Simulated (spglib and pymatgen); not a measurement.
AlCr₄CuS₈: cubic, a = 9.9807 Å, b = 9.9807 Å, c = 9.9807 Å, α = 90.00°, β = 90.00°, γ = 90.00°.

Task: Give the spacings of the planes (3 -2 3) and (3 -2 0) and the angle between them.

Result: d(3 -2 3) = 2.128 Å, d(3 -2 0) = 2.768 Å, angle between normals 39.8°; both lie in the zone [230].

Task: Give the spacings of the planes (-1 3 -2) and (1 2 -1) and the angle between them.

Result: d(-1 3 -2) = 2.667 Å, d(1 2 -1) = 4.075 Å, angle between normals 40.2°; both lie in the zone [1 -3 -5].

Task: Give the spacings of the planes (-1 1 2) and (-1 -1 2) and the angle between them.

Result: d(-1 1 2) = 4.075 Å, d(-1 -1 2) = 4.075 Å, angle between normals 48.2°; both lie in the zone [201].

Coordinates from mp-1228960 of the Materials Project (computed, not measured). Worked out with spglib and pymatgen to 0.01 Å.
